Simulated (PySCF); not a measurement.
Gas-phase reaction: 2 SiF₂(OH)₂ + 2 H₂O ⇌ 2 SiHF₂ + 3 H₂O₂

Method: PySCF energies plus ideal-gas RRHO corrections (1 bar). S°(298 K) at PBE0/def2-TZVP differs from the NASA 1993 table for H₂O₂ (-8 J/mol/K); whether the harmonic model or the table's entry is off was not settled. † marks an energy on the PBE0/def2-TZVP geometry and frequencies; other levels use their own. MP2 freezes the core. 6-31G* has spherical d functions here. Open shells (unrestricted): SiHF₂ (multiplicity 2); the rest are closed-shell singlets. B3LYP is the form with VWN-RPA correlation. No R ln 2 is added for the mirror-image form of SiF₂(OH)₂, H₂O₂. SiF₂(OH)₂, SiHF₂: computed as isolated molecules; such fragments, hydroxides, amides, oligomers or adducts are transient or little studied in the gas. MP2 isn't extrapolated to the basis-set limit; its ΔH°(298 K) is 1805.8 kJ in def2-SVP and 1911.3 kJ in def2-TZVPP. The harmonic model lacks anharmonicity and excited electronic states, which grow with temperature; levels with a mode under 35 cm⁻¹ are left out. Internal rotation in SiF₂(OH)₂, H₂O₂ is treated as a harmonic vibration of one conformer, which makes the entropy rough.

ΔH° and ΔS° at 298 K: B3LYP/6-31G* 1653 kJ, 197 J/K; MP2/def2-TZVPP† 1911 kJ, 197 J/K; PBE/def2-SVP 1610 kJ, 195 J/K.

### Question
With the heat capacities included, give log10 K (1 bar) at 500, 800, 1400, 1800, 2500 K from B3LYP/6-31G*, MP2/def2-TZVPP†, PBE/def2-SVP.

### Answer
```
T (K)  B3LYP/6-31G*  MP2/def2-TZVPP†  PBE/def2-SVP
-----  ------------  ---------------  ------------
500          -162.6           -189.6        -158.2
800           -98.2           -115.1         -95.5
1400          -52.4            -62.1         -50.8
1800          -38.8            -46.4         -37.7
2500          -25.7            -31.1         -24.8
```
